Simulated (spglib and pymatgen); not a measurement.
An unreduced description of a crystal follows.

```
Pr2Co3Ge5
1.0
   -4.92809     5.95028    -2.96960
    0.00000     0.00000    -5.93920
    0.00000   -11.90056     0.00000
Co Ge Pr
6 10 4
Direct
  0.72408   0.52682   0.45131
  0.28800   0.24486   0.23327
  0.50604   0.88584   0.70665
  0.72408   0.02682   0.18003
  0.28800   0.74486   0.96199
  0.50604   0.38584   0.70665
  0.19430   0.79171   0.45217
  0.81778   0.47997   0.96113
  0.50604   0.88584   0.20665
  0.81778   0.97997   0.76391
  0.50604   0.88584   0.47075
  0.19430   0.29171   0.64939
  0.50604   0.38584   0.47075
  0.50604   0.38584   0.20665
  0.50604   0.88584   0.94255
  0.50604   0.38584   0.94255
  0.02970   0.87401   0.10182
  0.02970   0.37401   0.83514
  0.98238   0.39767   0.31148
  0.98238   0.89767   0.57816
```

### Question
Reduce this cell to its standard setting and name the space group.

### Answer
Orthorhombic, point group mmm, Pearson symbol oI40; the primitive cell holds 20 atoms. Sites, in one of the equivalent choices of origin:

Space group Ibam (No. 72); a = 9.856 Å, b = 11.901 Å, c = 5.939 Å, α = β = γ = 90.00°

```csv
atom,site,symmetry,x,y,z
Pr,8j,..m,0.2382,0.3667,0.0000
Co,8j,..m,0.3910,0.1356,0.0000
Co,4a,222,0.0000,0.0000,0.2500
Ge,8g,.2.,0.0000,0.2359,0.2500
Ge,8j,..m,0.1559,0.0986,0.0000
Ge,4b,222,0.0000,0.5000,0.2500
```

The structure is the DFT-relaxed one (GGA, GGA+U or r2SCAN) of Materials Project entry mp-541894. Analysis: spglib and pymatgen, 0.01 Å.
